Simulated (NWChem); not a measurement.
A series in which one site is exchanged, each optimised at PBE0/def2-SVP with NWChem, gas phase unless a solvent is named. All stand in one matching conformer (torsions within 35°), which need not be the lowest. Some are not confirmed as minima by frequencies. def2 effective core potentials on Cd, Te, I; no spin-orbit coupling.

A: C[O][Cd][I] (CH₃CdIO; site = Cd)
B: [I][Mg][O]C (CH₃IMgO; site = Mg)
C: C[O][Zn][I] (CH$_{3}$IOZn; site = Zn)
D: CO[Te]I (CH₃IOTe; site = Te)

Values for A:

- dipole (D), PBE0/def2-SVP = 1.22
- orbital gap (eV), PBE0/def2-SVP = 5.31
- static polarisability, PBE/def2-SVPD (bohr³) = 92.8
- lowest singlet excitation, PBE/def2-SVPD, TDA (eV) = 3.23

How do these values change for the other members?


```json
[
 {"change from A": "dipole (D), PBE0/def2-SVP", "B": "+0.04", "C": "-0.04", "D": "+0.37"},
 {"change from A": "orbital gap (eV), PBE0/def2-SVP", "B": "+0.51", "C": "+0.64", "D": "-1.77"},
 {"change from A": "static polarisability, PBE/def2-SVPD (bohr³)", "B": "-10.8", "C": "-10.3", "D": "+8.4"},
 {"change from A": "lowest singlet excitation, PBE/def2-SVPD, TDA (eV)", "B": "+0.49", "C": "+0.60", "D": "-1.18"}
]
```
